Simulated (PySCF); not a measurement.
Gas-phase reaction: 3 C2H2 (acetylene) + 3 C2H5OH = 3 CH3CHO (ethanal) + 2 C3H6 (propylene)

Method: PySCF energies (xtb for GFN2) plus ideal-gas RRHO corrections (1 bar). Table values come from the NASA 1993 polynomials. S°(298 K) at PBE0/def2-TZVP differs from the NASA 1993 table for C2H5OH (-11 J/mol/K); whether the harmonic model or the table's entry is off was not settled. † marks an energy on the PBE0/def2-TZVP geometry and frequencies; other levels use their own. CCSD(T) freezes the core. 6-31G* has spherical d functions here. All species are closed-shell singlets. B3LYP is the form with VWN-RPA correlation. No R ln 2 is added for the mirror-image form of C2H5OH. CCSD(T) isn't extrapolated to the basis-set limit; its ΔH°(298 K) is -514.0 kJ in def2-SVP and -448.1 kJ in def2-TZVPP. The harmonic model lacks anharmonicity and excited electronic states, which grow with temperature; levels with a mode under 35 cm⁻¹ are left out. Internal rotation in C2H5OH, CH3CHO (ethanal), C3H6 (propylene) is treated as a harmonic vibration of one conformer, which makes the entropy rough.

ΔH° and ΔS° at 298 K: table -439 kJ, -119 J/K; B3LYP/6-31G* -584 kJ, -95 J/K; CCSD(T)/def2-SVP† -514 kJ, -94 J/K; GFN2-xTB -390 kJ, -93 J/K; HF/6-31G* -551 kJ, -86 J/K.

**Question.** With the heat capacities included, give log10 K at 500, 800, 1000, 1200, 1400 K for each.

**Answer.** 
| T (K) | table | B3LYP/6-31G* | CCSD(T)/def2-SVP† | GFN2-xTB | HF/6-31G* |
|---|---|---|---|---|---|
| 500 | 39.4 | 55.8 | 48.6 | 35.7 | 52.9 |
| 800 | 21.8 | 32.5 | 28.1 | 20.0 | 31.0 |
| 1000 | 15.9 | 24.7 | 21.3 | 14.8 | 23.6 |
| 1200 | 11.9 | 19.5 | 16.7 | 11.3 | 18.7 |
| 1400 | 9.1 | 15.8 | 13.4 | 8.8 | 15.2 |
Ten kJ in ΔG° is worth 1.04 decades in K at 500 K and 0.37 at 1400 K. Holding ΔH° and ΔS° at their 298 K values would give 10.1 (table), 16.8 (B3LYP/6-31G*), 14.3 (CCSD(T)/def2-SVP†) at 1400 K.
